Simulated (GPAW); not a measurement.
# Collinear magnetic orders of Co2 Ru8 Co2 0001 with GPAW

Wanted: the moments of Co2 Ru8 Co2 0001 and the energy of each order that was tried.

Calculated with GPAW 26.7.0; PBE; plane waves with GPAW's PAW setups, scalar-relativistic.

### Step 1. The structure

The cell holds 12 atoms: 4 Co and 8 Ru. Its edges and angles: a = 2.706 Å, b = 2.706 Å, c = 34.408 Å, α = 90.0°, β = 90.0°, γ = 120.0°. ideal sites on the substrate's mesh, layer spacings from atomic volumes, unrelaxed, 12 A of vacuum. Vacuum lies along c.

### Step 2. Run 1 (ferro ++++)

Parallel moments need no larger cell; this start tests for a ferromagnetic state only.

File order1.py:

```python
import json
import numpy as np
from ase import Atoms
from ase.parallel import paropen, parprint
from gpaw import GPAW

atoms = Atoms(['Co', 'Co', 'Ru', 'Ru', 'Ru', 'Ru', 'Ru', 'Ru', 'Ru', 'Ru', 'Co', 'Co'],
    cell=[[2.706, 0.0, 0.0],
         [-1.353, 2.343465, 0.0],
         [0.0, 0.0, 34.4082]],
    scaled_positions=[[0.0, 0.0, 0.174377],
         [0.333333, 0.666667, 0.225248],
         [0.0, 0.0, 0.281849],
         [0.333333, 0.666667, 0.344178],
         [0.0, 0.0, 0.406507],
         [0.333333, 0.666667, 0.468836],
         [0.0, 0.0, 0.531164],
         [0.333333, 0.666667, 0.593493],
         [0.0, 0.0, 0.655822],
         [0.333333, 0.666667, 0.718151],
         [0.0, 0.0, 0.774752],
         [0.333333, 0.666667, 0.825623]],
    pbc=True,
    magmoms=[1.8, 1.8, 0.0, 0.0, 0.0, 0.0, 0.0, 0.0, 0.0, 0.0, 1.8, 1.8])
atoms.calc = GPAW(mode={'name': 'pw', 'ecut': 450},
    xc='PBE',
    kpts={'size': (20, 20, 1), 'gamma': True},
    occupations={'name': 'fermi-dirac', 'width': 0.05},
    convergence={'density': 1e-05, 'energy': 1e-05},
    maxiter=250,
    mixer={'name': 'pulay', 'beta': 0.03, 'nmaxold': 8, 'weight': 100},
    symmetry={'tolerance': 1e-4},
    txt='order1.txt')
e = atoms.get_potential_energy(force_consistent=True)
res = {'free_energy': e, 'energy_sigma0': atoms.get_potential_energy(), 'fermi_energy': atoms.calc.get_fermi_level()}
res['moments'] = atoms.get_magnetic_moments().tolist()
res['total'] = atoms.get_magnetic_moment()
parprint('site moments (muB):', np.round(res['moments'], 3))
parprint(f"total moment: {res['total']:.3f} muB")
parprint(f'free energy: {e:.6f} eV')
atoms.calc.write('order1.gpw')
with paropen('results.json', 'w') as f:
    json.dump(res, f)
```

On the command line:

```console
> OMP_NUM_THREADS=1 mpirun -n 4 gpaw python order1.py > order1.log
```

Numbers of over 12 decimals in the logs are rounded to 6 here.

Output:

```text
site moments (muB): [ 1.845e+00  1.487e+00 -2.100e-02 -3.600e-02  2.800e-02 -1.000e-03
 -1.000e-03  2.800e-02 -3.600e-02 -2.100e-02  1.487e+00  1.845e+00]
total moment: 6.465 muB
free energy: -105.299522 eV

--- order1.txt ---
Input parameters:
  mode=PW(ecut=450),
  convergence={'density': 1e-05, 'energy': 1e-05},
  kpts=MonkhorstPack(size=(20, 20, 1), gamma=True),
  maxiter=250,
  mixer=Pulay(name='pulay', nmaxold=8, beta=0.03, weight=100, sigma=0.015, g_ss=None),
  occupations=Occupations(name='fermi-dirac', width=0.05),
  symmetry=Symmetry(tolerance=0.0001),
  xc=XC(name='PBE')

Diagonalizing LCAO Hamiltonian
Converting LCAO to pw mode

        Co

       Co

        Ru

       Ru

        Ru

       Ru
        Ru

       Ru

        Ru

       Ru

        Co

       Co

Atoms  # Å, Bohr magnetons
|    | symbol |         x |        y |         z |    initial magnetic moments |
|----|--------|-----------|----------|-----------|-----------------------------|
|  0 |     Co |  0.000000 | 0.000000 |  5.999999 | ( 0.0000,  0.0000,  1.8000) |
|  1 |     Co | -0.000001 | 1.562311 |  7.750378 | ( 0.0000,  0.0000,  1.8000) |
|  2 |     Ru |  0.000000 | 0.000000 |  9.697917 | ( 0.0000,  0.0000,  0.0000) |
|  3 |     Ru | -0.000001 | 1.562311 | 11.842545 | ( 0.0000,  0.0000,  0.0000) |
|  4 |     Ru |  0.000000 | 0.000000 | 13.987174 | ( 0.0000,  0.0000,  0.0000) |
|  5 |     Ru | -0.000001 | 1.562311 | 16.131803 | ( 0.0000,  0.0000,  0.0000) |
|  6 |     Ru |  0.000000 | 0.000000 | 18.276397 | ( 0.0000,  0.0000,  0.0000) |
|  7 |     Ru | -0.000001 | 1.562311 | 20.421026 | ( 0.0000,  0.0000,  0.0000) |
|  8 |     Ru |  0.000000 | 0.000000 | 22.565655 | ( 0.0000,  0.0000,  0.0000) |
|  9 |     Ru | -0.000001 | 1.562311 | 24.710283 | ( 0.0000,  0.0000,  0.0000) |
| 10 |     Co |  0.000000 | 0.000000 | 26.657822 | ( 0.0000,  0.0000,  1.8000) |
| 11 |     Co | -0.000001 | 1.562311 | 28.408201 | ( 0.0000,  0.0000,  1.8000) |

Unit cell  # Å
| periodic |         x |        y |         z |   lengths |     angles |
|----------|-----------|----------|-----------|-----------|------------|
|      yes |  2.706000 | 0.000000 |  0.000000 |  2.706000 |  90.000000 |
|      yes | -1.353000 | 2.343465 |  0.000000 |  2.706000 |  90.000000 |
|      yes |  0.000000 | 0.000000 | 34.408200 | 34.408200 | 119.999997 |

Number of symmetries: 6

BZ-sampling:
  Number of BZ points: 400
  Number of IBZ points: 44

  Monkhorst-Pack size: [20, 20, 1]
  Monkhorst-Pack shift: [0.025, 0.025, 0.0]

K-points  # in reciprocal-cell coordinates
|     |                                coordinates |     weight |
|-----|--------------------------------------------|------------|
|   0 | ( -0.00000000,  -0.00000000,   0.00000000) | 0.00250000 |
|   1 | (  0.05000000,  -0.00000000,   0.00000000) | 0.01500000 |
|   2 | (  0.10000000,  -0.05000000,   0.00000000) | 0.01500000 |
|   3 | (  0.10000000,  -0.00000000,   0.00000000) | 0.01500000 |
|   4 | (  0.15000000,  -0.05000000,   0.00000000) | 0.03000000 |
|   5 | (  0.15000000,  -0.00000000,   0.00000000) | 0.01500000 |
|   6 | (  0.20000000,  -0.10000000,   0.00000000) | 0.01500000 |
|   7 | (  0.20000000,  -0.05000000,   0.00000000) | 0.03000000 |
|   8 | (  0.20000000,  -0.00000000,   0.00000000) | 0.01500000 |
|   9 | (  0.25000000,  -0.10000000,   0.00000000) | 0.03000000 |
| ... |                                            |            |
|  43 | (  0.50000000,   0.50000000,   0.00000000) | 0.00750000 |

Plane wave coefficients: 4787
Cutoff: 450.000000 eV

Spin-components: 2 (collinear spins)
Bands:           107
Projectors:      72
Spin-degeneracy: 1
Datatype:        complex128

Parallelization:
  kpt:    4
  domain: 1
  band:   1

Density:
  Valence electrons: 164.0
  Components: 2
  Grid points: [ 14  14 175]
  Charge: 0.0  # |e|

Potential:
  Grid points: [ 14  14 175]

species:
  Co:
    name:    Cobalt
    Z:       27.0
    valence: 9
    core:    18
    charge:  0.0  # [|e|]
    compensation charges:
      type: gauss
      rc: 0.32  # [Å]
      lmax: 2
    cutoffs:
      filter: 1.87  # [Å]
      core: 2.55  # [Å]
    projectors
    | kind |    occ | energy [eV] | rcut [Å] |
    |------|--------|-------------|----------|
    |   4s |  2.000 |      -5.469 |    1.005 |
    |   4p |  0.000 |      -1.277 |    1.058 |
    |   3d |  7.000 |      -8.205 |    1.005 |
    |    s |        |      21.742 |    1.005 |
    |    p |        |      25.934 |    1.058 |
    |    d |        |      19.007 |    1.005 |

    Using partial waves for Co as LCAO basis

  Ru:
    name:    Ruthenium
    Z:       44.0
    valence: 16
    core:    28
    charge:  0.0  # [|e|]
    compensation charges:
      type: gauss
      rc: 0.39  # [Å]
      lmax: 2
    cutoffs:
      filter: 2.16  # [Å]
      core: 1.30  # [Å]
    projectors
    | kind |    occ | energy [eV] | rcut [Å] |
    |------|--------|-------------|----------|
    |   4s |  2.000 |     -76.316 |    1.281 |
    |   5s |  1.000 |      -4.236 |    1.281 |
    |   4p |  6.000 |     -46.423 |    1.286 |
    |   5p |  0.000 |      -0.913 |    1.286 |
    |   4d |  7.000 |      -5.203 |    1.254 |
    |    d |        |      22.008 |    1.254 |

    Using partial waves for Ru as LCAO basis

Reference energy: -1137571.839486  # eV

eigensolver:
  PPCG
  Converge bands: occupied
  niter=2

density mixing:
  Pulay-Mixer
  Linear mixing parameters: 0.03
  Old densities: 8
  Fourier metric: weight=100, sigma=0.015

occupation numbers:
  Fermi-Dirac:
    width: 0.0500  # eV

poisson solver:
  ecut: 3600.000000  # eV

xc functional:
  name: PBE with 2 nearest neighbor stencil

convergence criteria:
- Maximum integral of absolute [dens]ity change: 1e-05 electrons / valence electron
- Maximum [total energy] change in last 3 cyles: 1e-05 eV / valence electron
- Maximum integral of absolute [eigenst]ate change: 4e-08 eV^2 / valence electron
maximum number of iterations: 250

SCF iterations
|iter     |      energy | eigst |  dens |  magmom |
|---------|-------------|-------|-------|---------|
|iter:   1|       0s | -127.556167 | +0.32 |       |  +7.2105|
|iter:   2|      24s | -377.774363 | +0.24 | -0.74 |  +7.0175|
|iter:   3|      48s | -111.559823 | -0.20 | -0.45 |  +6.9980|
|iter:   4|      71s | -114.720709 | -0.82 | -1.04 |  +7.0122|
|iter:   5|      95s | -115.061018 | -2.26 | -1.02 |  +7.0154|
|iter:   6|     119s | -113.894512 | -2.26 | -1.01 |  +6.9563|
|iter:   7|     143s | -110.240591 | -2.04 | -0.96 |  +6.8637|
|iter:   8|     167s | -109.375324 | -2.44 | -1.07 |  +6.8037|
|iter:   9|     191s | -108.166301 | -1.65 | -1.10 |  +6.5889|
|iter:  10|     215s | -106.961114 | -1.94 | -1.19 |  +6.4642|
[... 43 iterations left out ...]
|iter:  54|    1194s | -105.256172c| -8.01c| -4.39 |  +6.4636|
|iter:  55|    1205s | -105.256172c| -8.40c| -4.45 |  +6.4636|
|iter:  56|    1216s | -105.256171c| -8.32c| -4.46 |  +6.4636|
|iter:  57|    1228s | -105.256171c| -8.51c| -4.48 |  +6.4637|
|iter:  58|    1239s | -105.256171c| -8.86c| -4.53 |  +6.4639|
|iter:  59|    1250s | -105.256174c| -8.00c| -4.58 |  +6.4645|
|iter:  60|    1262s | -105.256173c| -8.16c| -4.75 |  +6.4648|
|iter:  61|    1273s | -105.256173c| -8.41c| -4.88 |  +6.4649|
|iter:  62|    1284s | -105.256174c| -8.55c| -4.93 |  +6.4651|
|iter:  63|    1295s | -105.256173c| -8.60c| -5.04c|  +6.4653|

Converged in 63 steps
Energy contributions relative to reference atoms: (reference = -1137571.839486)

Energy contributions:
  Kinetic:          14.146961
  Coulomb:         -37.811539
  Zero:             -0.510186
  External:          0.000000
  Xc:              -81.038060
  Entropy:          -0.086697
  Spinorbit:         0.000000
  ----------------------------
  Free energy:    -105.299522
  Extrapolated:   -105.256173

dipole moment: (-43.161353, -35.676928, -0.000076)  # |e|*Ang

Total magnetic moment: (0.000000, 0.000000, 6.465260)

Local magnetic moments
|        x |        y |         z |
|----------|----------|-----------|
| 0.000000 | 0.000000 |  1.845296 |  # Co   0
| 0.000000 | 0.000000 |  1.486841 |  # Co   1
| 0.000000 | 0.000000 | -0.020796 |  # Ru   2
| 0.000000 | 0.000000 | -0.036043 |  # Ru   3
| 0.000000 | 0.000000 |  0.028462 |  # Ru   4
| 0.000000 | 0.000000 | -0.001027 |  # Ru   5
| 0.000000 | 0.000000 | -0.001032 |  # Ru   6
| 0.000000 | 0.000000 |  0.028462 |  # Ru   7
| 0.000000 | 0.000000 | -0.036034 |  # Ru   8
| 0.000000 | 0.000000 | -0.020804 |  # Ru   9
| 0.000000 | 0.000000 |  1.486828 |  # Co  10
| 0.000000 | 0.000000 |  1.845303 |  # Co  11

Fermi level: 7.520
Eigenvalues  # (at kpt = [-0.000, -0.000, 0.000])
| band index |      eig [eV] | occ [0-1] |      eig [eV] | occ [0-1] |
|------------|---------------|-----------|---------------|-----------|
|          0 |       -65.613 |     1.000 |       -65.610 |     1.000 |
|        ... |               |           |               |           |
|         81 |         6.330 |     1.000 |         7.255 |     0.995 |
|         82 |         6.330 |     1.000 |         7.269 |     0.993 |
|         83 |         6.559 |     1.000 |         7.322 |     0.981 |
|         84 |         6.559 |     1.000 |         7.432 |     0.854 |
|         85 |         6.681 |     1.000 |         7.432 |     0.854 |
|         86 |         6.681 |     1.000 |         7.720 |     0.018 |
|         87 |         6.951 |     1.000 |         7.720 |     0.018 |
|         88 |         6.951 |     1.000 |         8.036 |     0.000 |
|         89 |         7.091 |     1.000 |         8.036 |     0.000 |
|         90 |         7.410 |     0.901 |         8.086 |     0.000 |
|         91 |         7.410 |     0.901 |         8.280 |     0.000 |
|         92 |         7.864 |     0.001 |         8.280 |     0.000 |
|         93 |         7.864 |     0.001 |         8.377 |     0.000 |
|         94 |         8.005 |     0.000 |         8.377 |     0.000 |
|         95 |         8.247 |     0.000 |         8.473 |     0.000 |
|         96 |         8.247 |     0.000 |         8.473 |     0.000 |
|        ... |               |           |               |           |
|        106 |        12.521 |     0.000 |        12.590 |     0.000 |

No gap
No difference between direct/indirect transitions
```

Run time: 22 min. Hardware: 4 MPI ranks of Arm Neoverse V1, shared host; peak memory 1.8 GiB.

Spin moment in the augmentation sphere by atom:

| atom | spin moment in the augmentation sphere (μB) |
| --- | --- |
| Co1 | 1.85 |
| Co2 | 1.49 |
| Ru3 | -0.02 |
| Ru4 | -0.04 |
| Ru5 | 0.03 |
| Ru6 | 0.00 |
| Ru7 | 0.00 |
| Ru8 | 0.03 |
| Ru9 | -0.04 |
| Ru10 | -0.02 |
| Co11 | 1.49 |
| Co12 | 1.85 |

Read from the output:

| Property | Result |
| --- | --- |
| magnetization | 6.465 μB |
| final state | ferromagnetic |

After 63 cycles the largest moment stands at 1.85 μB.

(Continued in part 2 of 2.)

[Logs and program files are shortened in this print: banners, set-up blocks, solver, clock and traceback lines can be left out without a mark of their own.]

[Logs are printed without paths, hosts, clocks, repeated set-up lines and the standing remarks that a program may print on its own settings, such as how far it seeks lower states.]

[Hosts, paths, dates, database ids (printed as entryN), source tags and the programs' standing remarks are cut or masked in the printed files.]

[Where a cell is said to come from a database of computed structures, the database is the Materials Project.]
